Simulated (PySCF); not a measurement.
Gas-phase reaction: CH3GeH3 + C3H6 (propylene) = GeH2 + C4H10 (n-butane)

Computed with PySCF (xtb for GFN2) and rigid-rotor harmonic-oscillator thermochemistry at 1 bar. S°(298 K) at PBE0/def2-TZVP differs from the NASA 1993 table for C4H10 (n-butane) (-9 J/mol/K); whether the harmonic model or the table's entry is off was not settled. † marks an energy on the PBE0/def2-TZVP geometry and frequencies; other levels use their own. MP2 and CCSD(T) freeze the core. 6-31G* has spherical d functions here. All species are closed-shell singlets. B3LYP is the form with VWN-RPA correlation. Ge: all electrons, no relativistic terms. GeH2: computed as isolated molecules; such fragments, hydroxides, amides, oligomers or adducts are transient or little studied in the gas. MP2 isn't extrapolated to the basis-set limit; its ΔH°(298 K) is 65.5 kJ in def2-SVP and 86.9 kJ in def2-TZVPP. CCSD(T) isn't extrapolated to the basis-set limit. The harmonic model lacks anharmonicity and excited electronic states, which grow with temperature; levels with a mode under 35 cm⁻¹ are left out. Internal rotation in CH3GeH3, C3H6 (propylene), C4H10 (n-butane) is treated as a harmonic vibration of one conformer, which makes the entropy rough.

```
level              ΔE electronic, kJ  ΔH°(298 K), kJ  ΔS°(298 K), J/K  ΔG°(1800 K), kJ
-----------------  -----------------  --------------  ---------------  ---------------
B3LYP/6-31G*                      28              39              -14               77
BLYP/def2-TZVP†                   58              68              -13              104
CCSD(T)/def2-SVP†                 45              56              -13               91
GFN2-xTB                         -96             -84              -15              -44
HF/6-31G*                         33              44              -13               80
M06-2X/def2-TZVP†                 53              64              -13               99
MP2/def2-SVP†                     55              66              -13              101
PBE0/def2-TZVP                    56              66              -13              102
r2SCAN/def2-TZVP†                 72              82              -13              117
```
ΔH° is lowest at GFN2-xTB and highest at r2SCAN/def2-TZVP†. No reference value is set beside these.
